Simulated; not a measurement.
# How fast states decay through LiCdBr3, part 2 of 2

A new crystal, LiCdBr3: structure, gap and complex bands. It is built by putting Cd for Pb, Li for Cs in the CsPbBr3 structure of space group Pm-3m, with the volume rescaled by atomic radii. The parent structure comes from the Materials Project.

r2SCAN DFT, plane waves, PAW files (the session's first sound run).

So far, gap on the k-mesh (eV): 1.51 in steps 3, 4 and 6.

The structure was built from a prototype and need not be the compound's stable phase.

**7. Band edges at another level, cutoff 420 eV**

This step: PBEsol DFT, plane waves, PAW files.

The edges again with PBEsol, at the same atoms. Against that run the cutoff is 420 eV against 500.

Input file input.yaml:

```yaml
crystal:
  lattice:
    - [5.4593862783, 0.0, 0.0]
    - [0.0, 5.4593862783, 0.0]
    - [0.0, 0.0, 5.4593862783]
  atoms:
    - { symbol: Li, position: [0.0, 0.0, 0.0] }
    - { symbol: Cd, position: [0.5, 0.5, 0.5] }
    - { symbol: Br, position: [0.5, 0.5, 0.0] }
    - { symbol: Br, position: [0.5, 0.0, 0.5] }
    - { symbol: Br, position: [0.0, 0.5, 0.5] }
kpoints:
  mp_grid: { grid: [4, 4, 4] }
  band_path: { path: [VBM, CBM], npoints: 30 }
scf:
  occupations: { method: fixed }
hamiltonian:
  xc: pbesol
output:
  eigenvalues: true
```

Launch:

```bash
> dft run input.yaml --threads 2 --pin off --max-ram 4096MiB --backend cpu --events-out ev --progress --plain --runs-dir out
```

It took 5.3 s on 2 threads of Arm Neoverse V2, shared host; peak memory 0.38 GiB.

This step gave:

- free energy: -16600.5600 eV
- Fermi energy: 1.978 eV
- gap on the k-mesh: 0.7155 eV
- gap on path: 0.7155 eV, by band count; negative where bands overlap
- direct gap on path: 1.310 eV

The electronic bands at the labelled points (eV, zero at the Fermi level (highest filled level under fixed occupations); v1 is the highest filled band, c1 the lowest empty one):

```csv
point,v4,v3,v2,v1,c1,c2,c3,c4
VBM,-0.05,-0.05,0.00,0.00,3.77,5.33,5.33,5.33
halfway,-1.23,-0.42,-0.34,-0.34,3.24,4.34,5.44,6.58
CBM,-0.75,-0.59,-0.59,-0.59,0.72,3.05,7.04,7.04
```

The searched edges give 0.715 eV, as on the mesh.

Between step 3 and this run (PBEsol and cutoff 420 eV) the value for the gap on the k-mesh moves from 1.51 eV to 0.715 eV.

**8. Complex bands at another level, cutoff 420 eV**

This step: PBEsol DFT, plane waves, PAW files; complex bands by layer matching along the plane's normal.

The complex bands at that level, over its own gap, at (0, 0) and (-0.5, 0).

Input file input.yaml:

```yaml
crystal:
  lattice:
    - [5.459386278, 0.0, 0.0]
    - [0.0, 7.720738117, 0.0]
    - [0.0, 3.860369059, 3.860369059]
  atoms:
    - { symbol: Li, position: [0.0, 0.0, 0.0] }
    - { symbol: Cd, position: [0.5, 0.5, 0.0] }
    - { symbol: Br, position: [0.0, 0.5, 0.0] }
    - { symbol: Br, position: [0.5, 0.0, 0.5] }
    - { symbol: Br, position: [0.5, 0.5, 0.5] }
kpoints:
  mp_grid: { grid: [6, 6, 6] }
scf:
  occupations: { method: fixed }
hamiltonian:
  xc: pbesol
output:
  eigenvalues: true
  transmission:
    leads: [[0, 0]]
    kpoints: [[0.0, 0.0], [-0.5, 0.0]]
    e_range: [-1.0, 1.72]
    de: 0.05
```

The job ended after 98 s (2 threads; peak memory 1.1 GiB).

Numbers from this step:

- free energy: -16600.5614 eV
- gap on the k-mesh: 0.7168 eV
- level to which the leads are filled: 0.3584 eV from the Fermi level
- decay constant at the filling level, zone centre: 0.1057 Å⁻¹
- decay constant at the filling level, slowest listed point: 0.1057 Å⁻¹

K parallel (0, 0); values up to 1.5 1/Å, a degenerate pair printed once or twice; energies at which all values exceed this have no row. Im kz of the slowest decaying states against energy, zero at the highest filled level on the SCF mesh:

```csv
energy (eV),decay 1 (Å⁻¹),decay 2 (Å⁻¹),decay 3 (Å⁻¹),decay 4 (Å⁻¹)
-1.000,0.151,0.235,0.311,0.370
-0.800,0.205,0.244,0.537,0.890
-0.600,0.0809,0.224,0.300,0.375
-0.400,0.0916,0.317,0.392,0.513
-0.200,0.115,0.368,0.531,0.565
0.000,0.0360,0.122,0.137,0.398
0.200,0.117,0.140,0.289,0.415
0.400,0.100,0.184,0.368,0.424
0.600,0.0656,0.215,0.422,0.427
0.800,0.238,0.425,0.463,0.592
1.000,0.257,0.420,0.494,0.593
1.200,0.271,0.411,0.519,0.592
1.400,0.283,0.399,0.539,0.591
1.600,0.292,0.383,0.555,0.588
```

K parallel (0, 0). The Re kz of states that move upwards by energy, zero at the highest filled level on the SCF mesh:

```csv
energy (eV),channel 1 (Å⁻¹),channel 2 (Å⁻¹),channel 3 (Å⁻¹),channel 4 (Å⁻¹)
-1.00,-0.364,-0.178,-,-
-0.90,-0.622,-0.516,-0.269,-0.146
-0.80,-0.468,-0.257,-0.158,-0.106
-0.70,-0.318,-0.0818,0.352,-
-0.55,0.195,0.516,-,-
-0.45,0.324,0.567,-,-
-0.35,0.417,0.610,-,-
-0.25,0.505,0.652,-,-
-0.15,0.602,0.699,-,-
-0.05,0.736,-,-,-
0.00,-,-,-,-
0.10,-,-,-,-
0.20,-,-,-,-
0.30,-,-,-,-
0.40,-,-,-,-
0.50,-,-,-,-
0.60,-,-,-,-
0.75,0.0367,-,-,-
0.85,0.0756,-,-,-
0.95,0.103,-,-,-
1.05,0.126,-,-,-
1.15,0.146,-,-,-
1.25,0.166,-,-,-
1.40,0.193,-,-,-
1.50,0.211,-,-,-
1.60,0.228,-,-,-
1.70,0.244,-,-,-
```

K parallel (-0.5, 0); values up to 1.5 1/Å, a degenerate pair printed once or twice; energies at which all values exceed this have no row. The Im kz of the slowest decaying states by energy, zero at the highest filled level on the SCF mesh:

```csv
energy (eV),decay 1 (Å⁻¹),decay 2 (Å⁻¹),decay 3 (Å⁻¹),decay 4 (Å⁻¹)
-1.00,0.00381,0.126,0.397,0.765
-0.90,0.103,0.344,0.765,1.16
-0.80,0.0451,0.276,0.764,1.14
-0.70,0.177,0.763,1.13,1.16
-0.55,0.135,0.759,1.11,1.14
-0.45,0.189,0.756,1.10,1.12
-0.35,0.225,0.752,1.08,1.10
-0.25,0.252,0.748,1.07,1.08
-0.15,0.274,0.743,1.06,1.06
-0.05,0.292,0.738,1.04,1.05
0.00,0.00189,0.00311,0.116,0.125
0.10,0.0835,0.154,0.200,0.227
0.20,0.115,0.217,0.253,0.289
0.30,0.138,0.264,0.293,0.335
0.40,0.157,0.304,0.325,0.345
0.50,0.172,0.338,0.352,0.353
0.60,0.186,0.360,0.370,0.375
0.75,0.203,0.368,0.403,0.412
0.85,0.212,0.373,0.419,0.437
0.95,0.221,0.377,0.432,0.461
1.05,0.229,0.381,0.444,0.484
1.15,0.236,0.383,0.455,0.505
1.25,0.242,0.386,0.463,0.526
1.40,0.250,0.388,0.474,0.550
1.50,0.255,0.389,0.480,0.560
1.60,0.259,0.389,0.484,0.568
1.70,0.262,0.389,0.487,0.576
```

At the listed wavevectors the last open channel is at -0.05 eV and the next at +0.75 eV on the grid. At +0.35 eV, the grid energy nearest the filling level (the middle of the gap on the SCF mesh), the slowest state at the listed wavevectors decays with κ = 0.106 Å⁻¹, its amplitude falling by e over 9.5 Å; the first such run, plane (110), gave 0.165 Å⁻¹.

**9. Summary of results**

```yaml
band_gap: 1.51 eV
least_decay_constant_at_mid_gap_normal_to_110: 0.165 Å⁻¹
least_decay_constant_at_mid_gap_normal_to_001: 0.172 Å⁻¹
least_decay_constant_on_a_mesh_normal_to_110: 0.165 Å⁻¹
least_decay_constant_pbesol: 0.106 Å⁻¹
```

What this shows: With r2SCAN, the slowest decay at the wavevectors tried is κ = 0.165 Å⁻¹, normal to (110). Through such a film the transmission near mid-gap falls as exp(−2κd), a factor of ten every 7.0 Å. The directions tried decay at nearly the same rate. A free electron under a barrier of half the gap would need a mass of 0.14 mₑ to decay at this rate. With PBEsol the gap goes from 1.51 to 0.716 eV and the decay constant, over the first 2 listed wavevectors, from 0.165 to 0.106 Å⁻¹. The compound is made up by substitution; its stability against other phases and against distortions of the cell's symmetry was not tested. r2SCAN still narrows gaps, if less than LDA and GGA do, so real decay constants are likely larger.

[Logs are printed without paths, hosts, clocks, repeated set-up lines and the standing remarks that a program may print on its own settings, such as how far it seeks lower states.]

[Hosts, paths, dates, database ids (printed as entryN), source tags and the programs' standing remarks are cut or masked in the printed files.]

[New means built here by substitution; the compound itself may be known and measured.]
